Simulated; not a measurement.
Job for the program: U-CCSD(T)/cc-pV(Q+d)Z on AlF (SMILES [F][Al]), 2S+1 = 3, a spin state set in the input, which need not be the lowest, at the other state's geometry. Files ending in .json are basis or fitting sets from the Basis Set Exchange.

Input for the program:
```yaml
crystal:
  periodic: [false, false, false]
  atoms:
    - {symbol: F, position_ang: [-0.00000000, -0.00000000, -0.98777029]}
    - {symbol: Al, position_ang: [0.00000000, 0.00000000, 0.68384097]}
basis:
  gaussian:
    orbitals: cc-pV_Q+d_Z.json
magnetization: {spin_polarized: true, initial_magnetization: 2}
correlation: {method: ccsd_t, electrons: outside_noble_gas}
scf: {omitted_lower_state_checks: [cluster_reference]}
```

Program output:

```
WARN dft: RAYON_NUM_THREADS=2 ignored (pool sized by the plan → 2); use --threads N
Functional definition: HF
these checks for a lower state are left out or cut short: cluster_reference
integrals: 0.29 GiB planned
754 factors; integrals over basis functions are off by at most 8.7e-4 eV
mean field: 0.31 GiB planned
mean field evaluation 1: about -9287.5805 eV, gradient 2.0e1 eV
mean field evaluation 2: about -9287.6232 eV, gradient 2.0e1 eV
mean field evaluation 4: about -9289.7603 eV, gradient 2.7e0 eV
mean field evaluation 8: about -9289.9425 eV, gradient 1.7e-1 eV
mean field evaluation 16: about -9289.2521 eV, gradient 4.8e0 eV
mean field evaluation 32: about -9289.8624 eV, gradient 2.0e0 eV
mean field -9289.94307836 eV, -341.3991111801 hartree, gradient 3.3e-6 eV, S^2 2.001019; 2 other end points of the search recorded, 0 dependent functions left out
6 core orbitals not correlated
reference -9289.94307836 eV, -341.3991111801 hartree; 6, 4 occupied and 107, 109 virtual orbitals, 754 factors
second order -8.48207847 eV of doubles, -0.00000000 eV of singles
coupled cluster: 0.71 GiB planned
cycle   1  -8.25505800 eV  change    2.3e-1 eV  update   6.7e-2
cycle   2  -8.42906547 eV  change   -1.7e-1 eV  update   2.3e-2
cycle   3  -8.48472044 eV  change   -5.6e-2 eV  update   1.3e-2
cycle   4  -8.47660775 eV  change    8.1e-3 eV  update   3.7e-3
cycle   5  -8.47427118 eV  change    2.3e-3 eV  update   1.6e-3
cycle   6  -8.47518318 eV  change   -9.1e-4 eV  update   5.7e-4
cycle   7  -8.47531419 eV  change   -1.3e-4 eV  update   2.4e-4
cycle   8  -8.47527863 eV  change    3.6e-5 eV  update   8.6e-5
cycle   9  -8.47529185 eV  change   -1.3e-5 eV  update   3.7e-5
cycle  10  -8.47529326 eV  change   -1.4e-6 eV  update   1.1e-5
perturbative correction -0.27787654 eV, -0.0102117745 hartree
Total energy: -9298.69624816 eV, -341.7207842373 hartree
Checks for a lower state left out: cluster_reference
```

The run converged.

Cost: about 8 core-seconds (a rough figure).
